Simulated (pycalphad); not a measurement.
# Effect of Fe content in Ti-Fe

CALPHAD calculation (pycalphad, COST 507 light-alloy database (1999)), 1 atm. The data set is of 1999 and partly superseded. Amounts are mole fractions of atoms.

```json
[
 {"alloy": "Ti-3.136Fe (wt.%)", "liquidus (K)": "(withheld)", "first solid": "BCC_A2", "solidus (K)": "(withheld)", "phases at 1025 K": "(withheld)"},
 {"alloy": "Ti-6.244Fe (wt.%)", "liquidus (K)": "1844", "first solid": "BCC_A2", "solidus (K)": "1698", "phases at 1025 K": "BCC_A2 1.00"},
 {"alloy": "Ti-9.324Fe (wt.%)", "liquidus (K)": "1790", "first solid": "BCC_A2", "solidus (K)": "1617", "phases at 1025 K": "BCC_A2 1.00"},
 {"alloy": "Ti-12.38Fe (wt.%)", "liquidus (K)": "1732", "first solid": "BCC_A2", "solidus (K)": "1550", "phases at 1025 K": "BCC_A2 1.00"},
 {"alloy": "Ti-24.32Fe (wt.%)", "liquidus (K)": "1488", "first solid": "BCC_A2", "solidus (K)": "1364", "phases at 1025 K": "BCC_A2 0.83, FETI 0.17"}
]
```

Some entries are withheld; supply them.


- Ti-3.136Fe (wt.%), liquidus (K): 1895
- Ti-3.136Fe (wt.%), solidus (K): 1801
- Ti-3.136Fe (wt.%), phases at 1025 K: BCC_A2 0.52, HCP_A3 0.48

Database names, with the compositions (at.%) that they take in these runs: FETI: Ti 50 Fe 50. BCC_A2 is bcc; HCP_A3 is hcp.
